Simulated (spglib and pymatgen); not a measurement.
```yaml
crystal:
  lattice:
    - [4.08884, 0.00000, 0.00000]
    - [-2.04442, 3.54104, 0.00000]
    - [0.00000, 0.00000, 9.36502]
  atoms:
    - { symbol: Sr, position: [0.00000, 0.00000, 0.50000] }
    - { symbol: Sr, position: [0.00000, 0.00000, 0.00000] }
    - { symbol: Si, position: [0.66667, 0.33333, 0.75000] }
    - { symbol: Si, position: [0.33333, 0.66667, 0.25000] }
    - { symbol: Cu, position: [0.66667, 0.33333, 0.25000] }
    - { symbol: Cu, position: [0.33333, 0.66667, 0.75000] }
```

**Question.** Convert this structure to an XYZ file.

**Answer.** 
```xyz
6
Lattice="4.0888 0.0000 0.0000 -2.0444 3.5410 0.0000 0.0000 0.0000 9.3650" Properties=species:S:1:pos:R:3 pbc="T T T"
Sr     0.0000     0.0000     4.6825
Sr     0.0000     0.0000     0.0000
Si     2.0444     1.1803     7.0238
Si     0.0000     2.3607     2.3413
Cu     2.0444     1.1803     2.3413
Cu     0.0000     2.3607     7.0238
```

Structure: Materials Project mp-1206169, relaxed with DFT. (spglib and pymatgen; tolerance 0.01 Å.)
